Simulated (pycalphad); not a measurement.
Computed with pycalphad from the COST 507 light-alloy database (1999), at 1 atm. The database dates from 1999; later assessments differ in places, in temperatures and in the compounds included. Phase fractions are per mole of atoms. Diffusion is slow at the low end, where real alloys seldom reach equilibrium.

Give the equilibrium state of Al-3.773Cu-0.5836Li (wt.%) at 575 K.

fcc, fraction 0.945, with 0.35 Cu, 0.31 Li wt.%; ALCULI_T1, fraction 0.041, with 51.1 Cu, 5.6 Li wt.%; ALCULI_TB, fraction 0.014, with 54.8 Cu, 1.5 Li wt.%.

Give the equilibrium state of Al-3.773Cu-0.5836Li (wt.%) at 400 K.

fcc, fraction 0.928, with <0.01 Cu, 0.10 Li wt.%; ALCULI_T1, fraction 0.058, with 51.1 Cu, 5.6 Li wt.%; ALCULI_T2, fraction 0.014, with 28.4 Cu, 9.0 Li wt.%.

Database names, with the compositions (at.%) that they take in these runs: ALCULI_TB: Al 60 Cu 32 Li 8; ALCULI_T1: Al 50 Cu 25 Li 25; ALCULI_T2: Al 57 Li 32 Cu 11.
